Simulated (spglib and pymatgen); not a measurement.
An unreduced description of a crystal follows.

```
Dy3Si2Ni
1.0
    2.25841     9.89391    12.92236
    4.03562   -11.26568    -0.58503
    1.78959    -9.97060   -12.26962
Dy Ni Si
12 4 8
Direct
  0.81622   0.53620   0.11268
  0.07110   0.28132   0.29991
  0.16817   0.68425   0.21895
  0.93128   0.42114   0.84280
  0.19580   0.65662   0.60732
  0.23743   0.11499   0.78821
  0.84385   0.50857   0.50105
  0.94092   0.91150   0.42009
  0.32146   0.03096   0.30063
  0.08074   0.77168   0.87720
  0.69056   0.16186   0.41937
  0.77459   0.07783   0.93179
  0.49187   0.86055   0.71073
  0.24989   0.60253   0.96875
  0.76213   0.59029   0.75125
  0.52015   0.33227   0.00927
  0.41730   0.43512   0.45768
  0.04452   0.80790   0.21212
  0.96750   0.38492   0.50788
  0.56508   0.28734   0.92564
  0.44694   0.90548   0.79436
  0.55194   0.30048   0.39936
  0.46008   0.89234   0.32064
  0.59472   0.75770   0.26232
```

Task: What is the symmetry of this crystal? Give space group, standard cell and sites.

Result: Orthorhombic, point group mmm, Pearson symbol oP24; the primitive cell holds 24 atoms. Sites, in one of the equivalent choices of origin:

Space group Pnma (No. 62); a = 11.257 Å, b = 4.101 Å, c = 11.244 Å, α = 90.00°, β = 90.00°, γ = 90.00°

```csv
atom,site,symmetry,x,y,z
Dy,4c,.m.,0.3823,0.2500,0.4425
Dy,4c,.m.,0.0597,0.2500,0.3748
Dy,4c,.m.,0.2154,0.2500,0.6968
Si,4c,.m.,0.0251,0.7500,0.1864
Si,4c,.m.,0.3025,0.2500,0.0066
Ni,4c,.m.,0.1290,0.2500,0.1351
```

The structure is the DFT-relaxed one (GGA, GGA+U or r2SCAN) of Materials Project entry mp-1192305. Worked out with spglib and pymatgen to 0.01 Å.
